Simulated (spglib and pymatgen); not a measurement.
Space group I4/mcm (No. 140); a = 6.6348 Å, b = 6.6348 Å, c = 12.0169 Å, α = 90.00°, β = 90.00°, γ = 90.00°

```json
[
 {"atom": "Ta", "site": "16l", "symmetry": "..m", "x": "0.3392", "y": "0.1608", "z": "0.1538"},
 {"atom": "Ta", "site": "4c", "symmetry": "4/m..", "x": "0.0000", "y": "0.0000", "z": "0.0000"},
 {"atom": "Ge", "site": "8h", "symmetry": "m.2m", "x": "0.1359", "y": "0.3641", "z": "0.0000"},
 {"atom": "Ge", "site": "4a", "symmetry": "422", "x": "0.0000", "y": "0.0000", "z": "0.2500"}
]
```

How many optical modes are there at Γ, of which symmetry, and which show in IR and Raman spectra?

Point group 4/mmm, 16 atoms in the primitive cell, 48 modes. Γ = 3A1g + 3A2g + 2B1g + 3B2g + 5Eg + 2A1u + 5A2u + 3B1u + B2u + 8Eu. Acoustic: A2u + Eu. IR active: 4A2u + 7Eu. Raman active: 3A1g + 2B1g + 3B2g + 5Eg. Silent: 3A2g + 2A1u + 3B1u + B2u. (Labels as in phonopy's character tables, standard setting.)

Can this crystal be polar, piezoelectric or chiral, and how many independent tensor components has it?


| Property | Result |
|---|---|
| Point group | 4/mmm |
| Centre of inversion | yes |
| Chiral (Sohncke) group | no |
| Spontaneous polarisation | forbidden |
| Dielectric tensor | 2 independent; non-zero ε11, ε22, ε33 |
| Piezoelectric tensor | all zero |
| Elastic tensor | 6 independent; non-zero C11, C12, C13, C22, C23, C33, C44, C55, C66 |

(Cartesian frame: a along x, b in the xy plane; Voigt indices.)

Coordinates from mp-17593 of the Materials Project (computed, not measured). By spglib and pymatgen, symprec 0.01 Å.
